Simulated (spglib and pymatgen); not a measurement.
Simulated powder pattern, Cu Kα1, λ = 1.54056 Å (kinematic, ideal powder, no thermal factors, no anomalous dispersion; the 14 strongest lines at most, above 1 %, up to 2θ = 90°):

```csv
2θ (°),I/Imax (%)
21.74,42
22.41,46
22.66,70
23.40,100
26.54,30
26.86,23
28.18,24
29.92,50
33.69,23
34.73,12
44.73,18
45.74,12
45.95,15
64.80,11
```

Q: Pick the candidate that matches the pattern.
A. V(PO3)3, Cc (No. 9), a = 13.2137 Å, b = 6.4601 Å, c = 9.4371 Å, α = γ = 90.00°, β = 126.81°
B. VPO5, C2/c (No. 15), a = 6.6365 Å, b = 8.0908 Å, c = 6.9951 Å, α = γ = 90.00°, β = 115.34°
C. V4Ag2O11, C2/m (No. 12), a = 15.2260 Å, b = 3.5581 Å, c = 9.4077 Å, α = γ = 90.00°, β = 127.10°
D. VP2O7, C2/c (No. 15), a = 15.5758 Å, b = 4.3274 Å, c = 9.8825 Å, α = γ = 90.00°, β = 127.49°

A: D, VP2O7, C2/c (No. 15), a = 15.5758 Å, b = 4.3274 Å, c = 9.8825 Å, α = γ = 90.00°, β = 127.49°

Other candidates: V(PO3)3, DFT-relaxed, Materials Project mp-20435; VPO5, DFT-relaxed, Materials Project mp-724566; V4Ag2O11, DFT-relaxed, Materials Project mp-19402.

Coordinates from mp-18942 of the Materials Project (computed, not measured). (spglib and pymatgen; tolerance 0.01 Å.)
